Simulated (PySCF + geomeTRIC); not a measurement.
A geometry relaxed with PySCF + geomeTRIC with PBE-D3(BJ)/def2-TZVP, charge 0, multiplicity 1:

```xyz
8

C     -1.2443    -0.0589    -0.0652
O     -2.2370     0.3554    -0.6378
H      1.0097    -0.8814     1.1015
C      1.1719    -0.1553     0.2998
H     -1.3235    -0.8062     0.7691
H      2.2035     0.1283     0.0896
C      0.1337     0.3508    -0.3810
H      0.2588     1.0778    -1.1875
```

Task: Write the SMILES of this molecule.

Result: `C=CC=O`
